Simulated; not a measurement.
Subject: the energy of the reaction as written. Reaction: cell B + 2 Se (P3₁21) → cell A + 2 S (Fddd). The sign is products less reactants.

Cell A: a slab of composition Nb2CSe2, 5 atoms, hexagonal cell of 3.37 Å (9.8 Å²), symmetry P-3m1 within 0.02 Å, 5.8 Å thick under 16 Å of vacuum, in-plane vectors held at the given values, so it may be strained; planes from bottom to top: Se | Nb | C | Nb | Se; a model cell; partly filled levels (a metallic host or states in the gap) with PBE; spin state with PBE: run without spin, k-point mesh 10×10×1.
```yaml
crystal:
  lattice:
    - [3.37000, 0.00000, 0.00000]
    - [-1.68500, 2.91851, 0.00000]
    - [0.00000, 0.00000, 21.90000]
  atoms:
    - { symbol: Nb, position: [0.00000, 0.00000, 0.44783] }
    - { symbol: C, position: [0.33333, 0.66667, 0.50000] }
    - { symbol: Nb, position: [0.66667, 0.33333, 0.55217] }
    - { symbol: Se, position: [0.00000, 0.00000, 0.63341] }
    - { symbol: Se, position: [0.66667, 0.33333, 0.36659] }
```

Cell B: a slab of composition Nb2CS2, 5 atoms, hexagonal cell of 3.27 Å (9.3 Å²), symmetry P-3m1 within 0.02 Å, 5.6 Å thick under 16 Å of vacuum, in-plane vectors held at the given values, so it may be strained; planes from bottom to top: S | Nb | C | Nb | S; a model cell; spin state with PBE: run without spin, k-point mesh 10×10×1.
```
CELL_PARAMETERS angstrom
      3.27000     0.00000     0.00000
     -1.63500     2.83190     0.00000
      0.00000     0.00000    21.60000
ATOMIC_POSITIONS crystal
  Nb 0.00000 0.00000 0.44517
  C  0.33333 0.66667 0.50000
  Nb 0.66667 0.33333 0.55483
  S  0.00000 0.00000 0.63054
  S  0.66667 0.33333 0.36946
```

Reference: S (Fddd), 32 atoms in the cell, k-point mesh 4×4×4 on the run's own vectors. Conventional cell: a = 10.325 Å, b = 12.697 Å, c = 24.379 Å, α = 90.00°, β = 90.00°, γ = 90.00°.

Reference: Se (P3₁21), 3 atoms in the cell, k-point mesh 12×12×8 on the run's own vectors. Conventional cell: a = 4.066 Å, b = 4.066 Å, c = 5.130 Å, α = 90.00°, β = 90.00°, γ = 120.00°.

All numbers come from an electronic-structure code, plane waves with PAW, its PAW set soft_1, cutoff 420 eV, 500 eV for r2SCAN. The structures are at rest with PBE+D3(BJ), within the held lattices; other levels are single points on them. Neutral cells; Fermi-Dirac smearing of at most 0.05 eV in the solids, energies taken to zero width. The lattices are those relaxed with PBE+D3(BJ) or held as stated, so at other levels the solids can be strained, which adds to the spread. Larger cells are relaxed from a start prepared with the learned potential CHGNet, on a coarser mesh till forces fall under 0.03 eV/Å, which some starts already meet. A dispersion term (D3(BJ), or D4 for r2SCAN) was computed beside these levels and is taken off wherever the name lacks it. Space groups of crystals are read within 0.01 Å. Nuclei at rest; no vibrational terms. Cells are local rest points, mostly with their start's symmetry. The d electrons get no Hubbard U. No correction for cell size. The cells' k-point meshes differ in density, so the last digit is unsettled. Cell A has symmetry P-3m1 within 0.02 Å and got no random move, so less symmetric positions, which may lie lower, weren't tried. Cell B has symmetry P-3m1 within 0.02 Å and got no random move, so less symmetric positions, which may lie lower, weren't tried.

**Question.** What value does r2SCAN+D4 give?

**Answer.** 0.62 eV, for cell B + 2 Se (P3₁21) → cell A + 2 S (Fddd).

**Question.** List the value at the remaining levels and say how far they part.

**Answer.** 
| Level | value (eV) | less r2SCAN+D4 |
|---|---|---|
| PBE | 0.56 | -0.06 |
| PBE+D3(BJ) | 0.73 | 0.11 |
| r2SCAN | 0.56 | -0.06 |

The levels shown span 0.17 eV, from PBE (0.56) to PBE+D3(BJ) (0.73).
